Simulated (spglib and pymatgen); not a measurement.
Film: TbSF, P4/nmm, origin choice 1 (No. 129), a = b = 3.7863 Å, c = 6.8232 Å, α = β = γ = 90.00°.

Substrate: GaN, P6₃mc (No. 186), a = b = 3.1889 Å, c = 5.1924 Å, α = β = 90.00°, γ = 120.00°; face (001).

Task: How well do low-index faces of TbSF match GaN (001)? Give a small common cell within about 3 % in length and 1 % in angle.

Result: This is not unique; one that fits is lattice matching after Zur and McGill, cells up to 250 Å², about 3 % in length and 1 % in angle, strain as put on the film; geometry alone, chemistry at the interface ignored.

```json
[
 {"film face": "(001)", "film meshes": "11", "substrate meshes": "18", "area (Å²)": "158.5", "side 1 (Å)": "8.44", "side 2 (Å)": "19.13", "angle (°)": "79.1", "strain 1 (%)": "-0.3", "strain 2 (%)": "+1.1"},
 {"film face": "(100)", "film meshes": "9", "substrate meshes": "26", "area (Å²)": "229.0", "side 1 (Å)": "11.50", "side 2 (Å)": "19.91", "angle (°)": "90.0", "strain 1 (%)": "+1.2", "strain 2 (%)": "-2.7"},
 {"film face": "(110)", "film meshes": "none", "substrate meshes": "–", "area (Å²)": "–", "side 1 (Å)": "–", "side 2 (Å)": "–", "angle (°)": "–", "strain 1 (%)": "–", "strain 2 (%)": "–"},
 {"film face": "(101)", "film meshes": "6", "substrate meshes": "20", "area (Å²)": "176.1", "side 1 (Å)": "8.44", "side 2 (Å)": "20.91", "angle (°)": "86.7", "strain 1 (%)": "-2.7", "strain 2 (%)": "+2.1"}
]
```

GaN: The structure is the DFT-relaxed one (GGA, GGA+U or r2SCAN) of Materials Project entry mp-804.

The structure is the DFT-relaxed one (GGA, GGA+U or r2SCAN) of Materials Project entry mp-10930. Analysis: spglib and pymatgen, 0.01 Å.
